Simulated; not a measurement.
Input for the program: R-B3LYP/def2-TZVPP on C4H10O (SMILES CCOCC), a point of a torsion scan.

Input for the program:
```yaml
crystal:
  periodic: [false, false, false]
  atoms:
    - {symbol: C, position_ang: [2.39132638, -0.24027901, 0.19435887]}
    - {symbol: C, position_ang: [1.07592027, 0.52152353, 0.06030909]}
    - {symbol: O, position_ang: [0.01750176, -0.21545938, 0.64781583]}
    - {symbol: C, position_ang: [-0.66266201, 0.41475855, 1.70673760]}
    - {symbol: C, position_ang: [-1.61795265, 1.51456634, 1.24409686]}
    - {symbol: H, position_ang: [2.64578062, -0.37017828, 1.24357450]}
    - {symbol: H, position_ang: [2.29383979, -1.22198169, -0.26031208]}
    - {symbol: H, position_ang: [3.19057061, 0.30524208, -0.30048927]}
    - {symbol: H, position_ang: [1.17006484, 1.50642339, 0.53153095]}
    - {symbol: H, position_ang: [0.84034340, 0.66975673, -1.00142689]}
    - {symbol: H, position_ang: [0.05311093, 0.82395221, 2.43566463]}
    - {symbol: H, position_ang: [-1.22967134, -0.38542557, 2.19044250]}
    - {symbol: H, position_ang: [-2.16269177, 1.91092758, 2.09674974]}
    - {symbol: H, position_ang: [-2.32685064, 1.10909125, 0.52686863]}
    - {symbol: H, position_ang: [-1.07307871, 2.32776696, 0.76941632]}
basis:
  gaussian:
    orbitals: def2-TZVPP
hamiltonian:
  xc: {name: B3LYP}
scf: {lower_state_search: off}
```

Problem. What total energy does the run end on?

Solution. -233.7590 hartree.

Problem. How many basis functions does it have, and what does it roughly cost on one machine?

Solution. 295 functions; roughly 6 core-seconds.
